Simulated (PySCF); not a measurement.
Gas-phase reaction: 4 Ge(CH3)4 ⇌ 4 CH3GeH3 + 3 C4H8 (cyclic)

Energies from PySCF, thermal terms from the rigid-rotor harmonic-oscillator model, ideal gas at 1 bar. † marks an energy on the PBE0/def2-TZVP geometry and frequencies; other levels use their own. 6-31G* has spherical d functions here. All species are closed-shell singlets. B3LYP is the form with VWN-RPA correlation. Ge: all electrons, no relativistic terms. The harmonic model lacks anharmonicity and excited electronic states, which grow with temperature; levels with a mode under 35 cm⁻¹ are left out. Internal rotation in Ge(CH3)4, CH3GeH3 is treated as a harmonic vibration of one conformer, which makes the entropy rough.

```tsv
level	ΔE electronic, kJ	ΔH°(298 K), kJ	ΔS°(298 K), J/K	ΔG°(1200 K), kJ
B3LYP/6-31G*	604	542	352	181
BLYP/def2-TZVP†	652	598	355	237
M06-2X/def2-TZVP†	775	722	355	360
r2SCAN/def2-TZVP†	729	676	355	314
LDA/def2-TZVP†	684	631	355	269
ωB97X-V/def2-TZVP†	697	643	355	282
```
ΔH° is lowest at B3LYP/6-31G* and highest at M06-2X/def2-TZVP†. No reference value is set beside these.
